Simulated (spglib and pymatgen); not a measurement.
# ZrPt in Cmcm

```cif
data_Pt4Zr4
_chemical_formula_sum 'Zr4 Pt4'
_space_group_name_H-M_alt 'Cmcm'
_space_group_IT_number 63
_space_group_name_Hall '-C 2c 2'
_cell_length_a 3.43333
_cell_length_b 10.40682
_cell_length_c 4.28243
_cell_angle_alpha 90.000
_cell_angle_beta 90.000
_cell_angle_gamma 90.000
loop_
_atom_site_label
_atom_site_type_symbol
_atom_site_symmetry_multiplicity
_atom_site_Wyckoff_symbol
_atom_site_fract_x
_atom_site_fract_y
_atom_site_fract_z
_atom_site_occupancy
Zr1 Zr 4 c 0.00000 0.14125 0.75000 1
Pt1 Pt 4 c 0.00000 0.59226 0.25000 1
```

Task: What layers does a cut along (001) meet, and what is the surface unit cell?

Result: Surface mesh 3.433 Å × 5.479 Å, angle 108.3°, area 17.87 Å². The stacking repeats (up to a lateral shift) every 4.282 Å. Layers (atoms within 0.1 Å grouped), per mesh:

| layer | height (Å) | atoms | gap to next (Å) |
|---|---|---|---|
| 1 | 0.00 | Pt Zr | 2.14 |
| 2 | 2.14 | Pt Zr | 2.14 |

The structure is the DFT-relaxed one (GGA, GGA+U or r2SCAN) of Materials Project entry mp-1065995. By spglib and pymatgen, symprec 0.01 Å.
